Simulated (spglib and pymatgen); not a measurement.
Space group Pa-3 (No. 205); a = 7.755 Å, b = 7.755 Å, c = 7.755 Å, α = 90.00°, β = 90.00°, γ = 90.00°

```json
[
 {"atom": "Sr", "site": "4a", "symmetry": ".-3.", "x": "0.0000", "y": "0.0000", "z": "0.0000"},
 {"atom": "N", "site": "8c", "symmetry": ".3.", "x": "0.3420", "y": "0.3420", "z": "0.3420"},
 {"atom": "O", "site": "24d", "symmetry": "1", "x": "0.2709", "y": "0.2806", "z": "0.4744"}
]
```

Problem. List all atoms of the conventional cell.

Solution. 36 atoms, in fractional coordinates:

| atom | x | y | z |
|---|---|---|---|
| Sr | 0.0000 | 0.0000 | 0.0000 |
| Sr | 0.0000 | 0.5000 | 0.5000 |
| Sr | 0.5000 | 0.0000 | 0.5000 |
| Sr | 0.5000 | 0.5000 | 0.0000 |
| N | 0.1580 | 0.6580 | 0.8420 |
| N | 0.1580 | 0.8420 | 0.3420 |
| N | 0.3420 | 0.1580 | 0.8420 |
| N | 0.3420 | 0.3420 | 0.3420 |
| N | 0.6580 | 0.6580 | 0.6580 |
| N | 0.6580 | 0.8420 | 0.1580 |
| N | 0.8420 | 0.1580 | 0.6580 |
| N | 0.8420 | 0.3420 | 0.1580 |
| O | 0.0256 | 0.7291 | 0.7806 |
| O | 0.0256 | 0.7709 | 0.2806 |
| O | 0.2194 | 0.5256 | 0.7709 |
| O | 0.2194 | 0.9744 | 0.2709 |
| O | 0.2291 | 0.7194 | 0.9744 |
| O | 0.2291 | 0.7806 | 0.4744 |
| O | 0.2709 | 0.2194 | 0.9744 |
| O | 0.2709 | 0.2806 | 0.4744 |
| O | 0.2806 | 0.0256 | 0.7709 |
| O | 0.2806 | 0.4744 | 0.2709 |
| O | 0.4744 | 0.2291 | 0.7806 |
| O | 0.4744 | 0.2709 | 0.2806 |
| O | 0.5256 | 0.7291 | 0.7194 |
| O | 0.5256 | 0.7709 | 0.2194 |
| O | 0.7194 | 0.5256 | 0.7291 |
| O | 0.7194 | 0.9744 | 0.2291 |
| O | 0.7291 | 0.7194 | 0.5256 |
| O | 0.7291 | 0.7806 | 0.0256 |
| O | 0.7709 | 0.2194 | 0.5256 |
| O | 0.7709 | 0.2806 | 0.0256 |
| O | 0.7806 | 0.0256 | 0.7291 |
| O | 0.7806 | 0.4744 | 0.2291 |
| O | 0.9744 | 0.2291 | 0.7194 |
| O | 0.9744 | 0.2709 | 0.2194 |

Coordinates from mp-4157 of the Materials Project (computed, not measured). (spglib and pymatgen; tolerance 0.01 Å.)
